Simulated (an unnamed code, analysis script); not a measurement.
# DyClO: anisotropy, cost against accuracy

Wanted: the easy axis, the anisotropy energy and the orbital moments of DyClO, with the cost of each level.

Program: the unnamed code. Level of theory: PBE with U = 6 eV on Dy f, PAW set soft_2. Results are calculated unless marked as measured.

Experimental background.

For DyOCl, tetragonal PbFCl-type (polycrystalline, absorption corrected, 3.5 K), “DyOCl: a rare-earth based two-dimensional van der Waals material with strong magnetic anisotropy” (2021, arxiv:2112.12556) gives, by powder neutron diffraction, Rietveld: moment (ordered moment per Dy) 10.1 μB [refined after a correction for strong neutron absorption by Dy; total moment, including …].

This is a report of a sequence of runs, with most program output left out.

In doubt: a part-filled 4f shell, where there is one, can sit in one of many states, so energies may not be the lowest and differences between runs may mislead.

## (1) Starting point

It takes space group P4/nmm (No. 129, tetragonal). The conventional cell has a = 3.910 Å, b = 3.910 Å, c = 6.724 Å, α = 90.00°, β = 90.00°, γ = 90.00°. Dy has 4 O at 2.25 Å and 6 Cl at 3.09 to 3.62 Å and 4 Dy at 3.56 Å nearest. Nearest to Cl lie 6 Dy at 3.09 to 3.62 Å and 4 O at 3.18 Å. O has 4 Dy at 2.25 Å nearest. Farther neighbours and most contacts between anions are not listed.

The cell comes from the Materials Project, a database of computed structures, and the real compound, where it exists, may take another one.

The cell of this run holds 6 atoms, 2 of them with a starting moment; values «a cell» refer to the cell of the run in question.

## (2) Collinear start 1: ferro ++

The order that a run ends on hangs on its start, so several orders are typed, some in doubled cells, and the lowest is carried on. The program's own search can turn an unstable start over.

File input.yaml:

```yaml
crystal:
  lattice:
    - [3.910189, 0.0, 0.0]
    - [0.0, 3.910189, 0.0]
    - [0.0, 0.0, 6.723644]
  atoms:
    - { symbol: Dy, position: [0.0, 0.5, 0.166866], spin: 5.0 }
    - { symbol: Dy, position: [0.5, 0.0, 0.833134], spin: 5.0 }
    - { symbol: Cl, position: [0.0, 0.5, 0.627766] }
    - { symbol: Cl, position: [0.5, 0.0, 0.372234] }
    - { symbol: O, position: [0.0, 0.0, 0.0] }
    - { symbol: O, position: [0.5, 0.5, 0.0] }
magnetization:
  spin_polarized: true
kpoints:
  mp_grid: { grid: [6, 6, 4] }
hamiltonian:
  xc: pbe
  hubbard: { sites: [{ species: Dy, l: f, u_eff: 6.0 }] }
scf:
  occupations: { method: fermi_dirac, width: 0.05 }
  max_iter: 120
  convergence: { dr2_threshold: 1.0e-08 }
output:
  write_density: true
  write_potential: true
  elf: true
  volumetric_format: npy
```

On the command line:

```sh
dft run input.yaml --threads 2 --pin off --max-ram 5120MiB --backend cpu --events-out ev --progress --plain --runs-dir out
```

Elapsed: 3.8 min, on 2 threads of Arm Neoverse N1, shared host; peak memory 0.58 GiB.

It ends ferromagnetic, with 4.91 μB on the largest site.

## (3) Collinear start 2: antiferro +-

A self-consistent run from these starting moments shows which magnetic state they lead to.

input.yaml, the sections that differ from step 2:

```yaml
crystal:
  lattice:
    - [3.910189, 0.0, 0.0]
    - [0.0, 3.910189, 0.0]
    - [0.0, 0.0, 6.723644]
  atoms:
    - { symbol: Dy, position: [0.0, 0.5, 0.166866], spin: 5.0 }
    - { symbol: Dy, position: [0.5, 0.0, 0.833134], spin: -5.0 }
    - { symbol: Cl, position: [0.0, 0.5, 0.627766] }
    - { symbol: Cl, position: [0.5, 0.0, 0.372234] }
    - { symbol: O, position: [0.0, 0.0, 0.0] }
    - { symbol: O, position: [0.5, 0.5, 0.0] }
# magnetization, kpoints, hamiltonian, scf: as in step 2
# output: removed
```

It took 3.3 min on 2 threads; peak memory 0.65 GiB.

It ends antiferromagnetic, with 4.91 μB on the largest site.

## (4) Collinear start 3: antiferro q=(0,0,1/2) +-+-

input.yaml, the sections that differ from step 3:

```yaml
crystal:
  lattice:
    - [3.910189, 0.0, 0.0]
    - [0.0, 3.910189, 0.0]
    - [0.0, 0.0, 13.447288]
  atoms:
    - { symbol: Dy, position: [0.0, 0.5, 0.083433], spin: 5.0 }
    - { symbol: Dy, position: [0.0, 0.5, 0.583433], spin: -5.0 }
    - { symbol: Dy, position: [0.5, 0.0, 0.416567], spin: 5.0 }
    - { symbol: Dy, position: [0.5, 0.0, 0.916567], spin: -5.0 }
    - { symbol: Cl, position: [0.0, 0.5, 0.313883] }
    - { symbol: Cl, position: [0.0, 0.5, 0.813883] }
    - { symbol: Cl, position: [0.5, 0.0, 0.186117] }
    - { symbol: Cl, position: [0.5, 0.0, 0.686117] }
    - { symbol: O, position: [0.0, 0.0, 0.0] }
    - { symbol: O, position: [0.0, 0.0, 0.5] }
    - { symbol: O, position: [0.5, 0.5, 0.0] }
    - { symbol: O, position: [0.5, 0.5, 0.5] }
kpoints:
  mp_grid: { grid: [6, 6, 2] }
# magnetization, hamiltonian, scf: as in step 3
```

Wall time 9.3 min (2 threads); peak memory 1 GiB.

The run was cut off at the time left to it in the session, and no result is taken from it.

## (5) Collinear start 4: antiferro q=(0,0,1/2) +--+

input.yaml: that of step 4 with these lines changed.

```diff
@@ -8,4 +8,4 @@
     - { symbol: Dy, position: [0.0, 0.5, 0.583433], spin: -5.0 }
-    - { symbol: Dy, position: [0.5, 0.0, 0.416567], spin: 5.0 }
-    - { symbol: Dy, position: [0.5, 0.0, 0.916567], spin: -5.0 }
+    - { symbol: Dy, position: [0.5, 0.0, 0.416567], spin: -5.0 }
+    - { symbol: Dy, position: [0.5, 0.0, 0.916567], spin: 5.0 }
     - { symbol: Cl, position: [0.0, 0.5, 0.313883] }
```

The job ended after 9.3 min (2 threads; peak memory 1 GiB).

The run was cut off at the time left to it in the session, and no result is taken from it.

## (6) Which start is lowest

| typed order | atoms | final state | energy (meV/atom) | largest moment (μB) |
| --- | --- | --- | --- | --- |
| ferro ++ | 6 | ferromagnetic | 0.42 | 4.91 |
| antiferro +- | 6 | antiferromagnetic | 0.00 | 4.91 |

The session goes on from the lowest state with moments found, typed antiferro +-.

Spin moment in the atom's sphere by atom:

| atom | spin moment in the atom's sphere (μB) |
| --- | --- |
| Dy1 | 4.91 |
| Dy2 | -4.91 |
| Cl3 | 0.00 |
| Cl4 | 0.00 |
| O5 | 0.00 |
| O6 | 0.00 |

Tables count atoms from 1; parts of the log count from 0.

The folder named start holds the saved collinear state.

## (7) Moments along [001], mesh 3×3×2

Spin–orbit coupling ties the moments to the lattice. One self-consistent run is made for each direction, alike in all else.

File input.yaml:

```yaml
crystal:
  lattice:
    - [3.910189, 0.0, 0.0]
    - [0.0, 3.910189, 0.0]
    - [0.0, 0.0, 6.723644]
  atoms:
    - { symbol: Dy, position: [0.0, 0.5, 0.166866], spin: 4.91, spin_axis: [0.0, 0.0, 1.0] }
    - { symbol: Dy, position: [0.5, 0.0, 0.833134], spin: 4.91, spin_axis: [0.0, 0.0, -1.0] }
    - { symbol: Cl, position: [0.0, 0.5, 0.627766] }
    - { symbol: Cl, position: [0.5, 0.0, 0.372234] }
    - { symbol: O, position: [0.0, 0.0, 0.0] }
    - { symbol: O, position: [0.5, 0.5, 0.0] }
kpoints:
  mp_grid: { grid: [3, 3, 2] }
hamiltonian:
  xc: pbe
  hubbard: { sites: [{ species: Dy, l: f, u_eff: 6.0 }] }
scf:
  occupations: { method: fermi_dirac, width: 0.05 }
  max_iter: 120
  convergence: { dr2_threshold: 1.0e-08 }
basis:
  ecutwfc: 420.0
magnetization:
  noncollinear: true
  spin_orbit: true
output:
  hubbard: { sites: [{ species: Dy, l: f }] }
  write_density: true
  write_potential: true
  elf: true
  volumetric_format: npy
checkpoint:
  read: start
  write: ck
  compress: false
  write_wavefunctions: false
  write_every: 100000
```

Elapsed: 98 s, on 2 threads; peak memory 0.87 GiB; 3.2 min of CPU time.

It ends antiferromagnetic, with 4.80 μB on the largest site. The orbital moment of Dy no. 1 has a size of 1.9 μB.

Orbital moment of the d or f shell by atom:

| atom | x (μB) | y (μB) | z (μB) | size |
| --- | --- | --- | --- | --- |
| Dy1 | 0.00 | 0.00 | 1.93 | 1.93 |
| Dy2 | 0.00 | 0.00 | -1.93 | 1.93 |

## (8) Moments along [100], mesh 3×3×2

input.yaml, the sections that differ from step 7:

```yaml
crystal:
  lattice:
    - [3.910189, 0.0, 0.0]
    - [0.0, 3.910189, 0.0]
    - [0.0, 0.0, 6.723644]
  atoms:
    - { symbol: Dy, position: [0.0, 0.5, 0.166866], spin: 4.91, spin_axis: [1.0, 0.0, 0.0] }
    - { symbol: Dy, position: [0.5, 0.0, 0.833134], spin: 4.91, spin_axis: [-1.0, 0.0, 0.0] }
    - { symbol: Cl, position: [0.0, 0.5, 0.627766] }
    - { symbol: Cl, position: [0.5, 0.0, 0.372234] }
    - { symbol: O, position: [0.0, 0.0, 0.0] }
    - { symbol: O, position: [0.5, 0.5, 0.0] }
output:
  hubbard: { sites: [{ species: Dy, l: f }] }
# kpoints, hamiltonian, scf, basis, magnetization, checkpoint: as in step 7
```

Run time: 4.3 min. Hardware: 2 threads; peak memory 0.97 GiB.

It ends antiferromagnetic, with 4.79 μB on the largest site. The orbital moment of Dy no. 1 has a size of 1.7 μB.

Between step 7 and this run (direction [100]) the value for the largest orbital moment of the d or f shell moves from 1.93 μB to 1.70 μB (-12 %).

## (9) Moments along [110], mesh 3×3×2

input.yaml: that of step 8 with these lines changed.

```diff
@@ -6,4 +6,4 @@
   atoms:
-    - { symbol: Dy, position: [0.0, 0.5, 0.166866], spin: 4.91, spin_axis: [1.0, 0.0, 0.0] }
-    - { symbol: Dy, position: [0.5, 0.0, 0.833134], spin: 4.91, spin_axis: [-1.0, 0.0, 0.0] }
+    - { symbol: Dy, position: [0.0, 0.5, 0.166866], spin: 4.91, spin_axis: [0.707107, 0.707107, 0.0] }
+    - { symbol: Dy, position: [0.5, 0.0, 0.833134], spin: 4.91, spin_axis: [-0.707107, -0.707107, 0.0] }
     - { symbol: Cl, position: [0.0, 0.5, 0.627766] }
```

Elapsed: 12 min, on 2 threads; peak memory 0.96 GiB.

The run ended without a converged, accepted state, and no result is taken from it.

## (10) Moments along [001], mesh 5×5×3

The anisotropy is a small difference of large sums over k, so the mesh is changed to 5×5×3.

input.yaml, the sections that differ from step 9:

```yaml
crystal:
  lattice:
    - [3.910189, 0.0, 0.0]
    - [0.0, 3.910189, 0.0]
    - [0.0, 0.0, 6.723644]
  atoms:
    - { symbol: Dy, position: [0.0, 0.5, 0.166866], spin: 4.91, spin_axis: [0.0, 0.0, 1.0] }
    - { symbol: Dy, position: [0.5, 0.0, 0.833134], spin: 4.91, spin_axis: [0.0, 0.0, -1.0] }
    - { symbol: Cl, position: [0.0, 0.5, 0.627766] }
    - { symbol: Cl, position: [0.5, 0.0, 0.372234] }
    - { symbol: O, position: [0.0, 0.0, 0.0] }
    - { symbol: O, position: [0.5, 0.5, 0.0] }
kpoints:
  mp_grid: { grid: [5, 5, 3] }
# hamiltonian, scf, basis, magnetization, output, checkpoint: as in step 9
```

Wall time 3.2 min (2 threads); peak memory 0.99 GiB; 6.4 min of CPU time.

It ends antiferromagnetic, with 4.80 μB on the largest site. The orbital moment of Dy no. 1 has a size of 1.9 μB.

## (11) Moments along [110], mesh 5×5×3

input.yaml: that of step 10 with these lines changed.

```diff
@@ -6,4 +6,4 @@
   atoms:
-    - { symbol: Dy, position: [0.0, 0.5, 0.166866], spin: 4.91, spin_axis: [0.0, 0.0, 1.0] }
-    - { symbol: Dy, position: [0.5, 0.0, 0.833134], spin: 4.91, spin_axis: [0.0, 0.0, -1.0] }
+    - { symbol: Dy, position: [0.0, 0.5, 0.166866], spin: 4.91, spin_axis: [0.707107, 0.707107, 0.0] }
+    - { symbol: Dy, position: [0.5, 0.0, 0.833134], spin: 4.91, spin_axis: [-0.707107, -0.707107, 0.0] }
     - { symbol: Cl, position: [0.0, 0.5, 0.627766] }
```

Wall time 16 min (2 threads); peak memory 1.2 GiB.

The run was cut off at the time left to it in the session, and no result is taken from it.

The spin–orbit runs not shown (1) differ from those above in the direction alone.

## (12) Spin and orbital moments

Atoms are numbered from 1 in the order of the input (the log counts from 0); those that repeat these sizes, with either sign, are left out. Spin and orbital moments of the d and f shells:

| method | basis | mesh | direction | atom | shell spin along it (μB) | orbital moment along it (μB) |
| --- | --- | --- | --- | --- | --- | --- |
| self-consistent | PAW | 3x3x2 | [001] | Dy no. 1 | 4.816 | 1.934 |
| self-consistent | PAW | 3x3x2 | [100] | Dy no. 1 | 4.799 | 1.703 |
| self-consistent | PAW | 5x5x3 | [001] | Dy no. 1 | 4.816 | 1.934 |
| self-consistent | PAW | 5x5x3 | [100] | Dy no. 1 | 4.799 | 1.703 |

## (13) Results

```
shell spin of Dy no. 1, moments [001]                    : 4.82 μB
orbital moment of Dy no. 1 along its axis, moments [001] : 1.93 μB
```

In words: On Dy no. 1 the orbital moment is parallel to the spin and runs from 1.7 to 1.9 μB over directions and meshes. The open f shell can settle in another orbital filling for each direction, so their energies are not subtracted and no easy axis is named. The runs on the finest mesh spread over 290 meV a cell. Only this order was carried on, and the real compound can order otherwise. The computed spin is that inside the atom's sphere, and the spin state or order of the run can differ from the sample's. Open f shells have many stationary orbital fillings, so these states need not be the lowest.

Computed beside measured:

| quantity | measured | spin moment (collinear run) | spin plus orbital moment (spin–orbit run) |
| --- | --- | --- | --- |
| moment (Dy) (μB) | 10.1 | 4.91 (-51.4 %) | 6.49 (-35.7 %) |

Measured values from arxiv:2112.12556 (2021).

How well it matches: For the moment, of the levels listed nearest comes spin plus orbital moment (spin–orbit run) (-35.7 %) and farthest spin moment (collinear run) (-51.4 %). No cell relaxation is part of this session.

[Logs and program files are shortened in this print: banners, set-up blocks, solver, clock and traceback lines can be left out without a mark of their own.]

[Logs are printed without paths, hosts, clocks, repeated set-up lines and the standing remarks that a program may print on its own settings, such as how far it seeks lower states.]

[Hosts, paths, dates, database ids (printed as entryN), source tags and the programs' standing remarks are cut or masked in the printed files.]
